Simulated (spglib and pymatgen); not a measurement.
The cell below is in an arbitrary setting: basis, origin, orientation and order of atoms are not standard.

```
Dy2HfS5
1.0
   -0.06924     4.70147     6.12013
   -0.68795     9.10068    -6.99891
   -6.60528    -4.78199    13.33137
Dy Hf S
8 4 20
Direct
  0.27495   0.94536   0.62529
  0.31561   0.89962   0.07955
  0.82069   0.54238   0.57955
  0.31561   0.54238   0.57955
  0.76987   0.94536   0.62529
  0.82069   0.89962   0.07955
  0.76987   0.58812   0.12529
  0.27495   0.58812   0.12529
  0.47013   0.31346   0.67757
  0.12043   0.16316   0.02727
  0.12043   0.17428   0.52727
  0.47013   0.32458   0.17757
  0.49207   0.17582   0.44145
  0.71154   0.89631   0.43616
  0.23364   0.84835   0.41406
  0.09849   0.31192   0.76339
  0.35692   0.63939   0.79078
  0.23364   0.26267   0.91406
  0.92043   0.98998   0.94145
  0.67013   0.49776   0.26339
  0.87902   0.59143   0.76868
  0.71154   0.25891   0.93616
  0.09828   0.68750   0.04942
  0.87902   0.22883   0.26868
  0.92043   0.17582   0.44145
  0.09828   0.69424   0.54942
  0.09849   0.49776   0.26339
  0.49228   0.80024   0.15542
  0.49228   0.79350   0.65542
  0.67013   0.31192   0.76339
  0.35692   0.22507   0.29078
  0.49207   0.98998   0.94145
```

Q: What is the symmetry of this crystal? Give space group, standard cell and sites.

A: Orthorhombic, point group mmm, Pearson symbol oP32; the primitive cell holds 32 atoms. Sites, in one of the equivalent choices of origin:

Space group Pnma (No. 62); a = 11.501 Å, b = 7.718 Å, c = 7.237 Å, α = 90.00°, β = 90.00°, γ = 90.00°

```
atom  site  symmetry       x       y       z
----  ----  --------  ------  ------  ------
Dy      8d         1  0.1786  0.0025  0.9771
Hf      4c       .m.  0.0056  0.7500  0.4248
S       8d         1  0.0929  0.0358  0.3390
S       4c       .m.  0.3187  0.2500  0.1663
S       4c       .m.  0.0034  0.7500  0.0530
S       4c       .m.  0.2072  0.2500  0.6884
```

The structure is the DFT-relaxed one (GGA, GGA+U or r2SCAN) of Materials Project entry mp-1198001. (spglib and pymatgen; tolerance 0.01 Å.)
